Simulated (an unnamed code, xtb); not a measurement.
One start relaxed at several levels (xtb for GFN2-xTB, else the unnamed code in def2-TZVP with def2 ECPs; the unnamed code runs restricted): Y(CH3)3, start shape: T-shaped.

```xyz
13

Y      0.0464    -0.6470     0.5938
C      0.8453     1.0464     2.3763
H      1.0119     0.5288     3.3209
H      1.7755     1.5094     2.0471
H      0.0856     1.8160     2.5132
C     -0.7524    -2.3403    -1.1886
H     -0.9191    -1.8227    -2.1333
H      0.0072    -3.1099    -1.3256
H     -1.6827    -2.8033    -0.8595
C     -0.0900     1.2548    -1.1518
H      0.2083     2.1956    -0.6891
H      0.5770     1.0328    -1.9848
H     -1.1129     1.3394    -1.5187
```
Charge 0, spin multiplicity 1.

The start has about Cs symmetry, which a relaxation tends to keep; saddle points are then followed down their imaginary modes, and whether a run stops on one can hang on numerical noise. Bonds are judged by distance (1.2 times the sum of covalent radii, 1.32 for bridging hydrogen, 1.5 where pieces are held stiffly; atoms across a flat four-ring of two O, N, S or halogen bridges, and doubly bridged s-block atoms, are not joined).

| level | first stationary point | lowering from it (kcal/mol) | final structure | point group | C–Y bonds (Å) | C–H bonds (Å) | lowest mode (cm⁻¹) | rough cost (core-s, shared machine) |
|---|---|---|---|---|---|---|---|---|
| GFN2-xTB | first-order saddle, 52i cm⁻¹ (smaller imaginary values count as noise) | 1.6 | same bonds, pyramidal, angles summing to 325° | C3 | 2.396 | 1.093 to 1.102 | 39 | - |
| PBE0-D3(BJ) | first-order saddle, 71i cm⁻¹ (smaller imaginary values count as noise) | 1.7 | same bonds, pyramidal, angles summing to 334° | C3v | 2.340 to 2.341 | 1.098 to 1.100 | 32 | 700 |
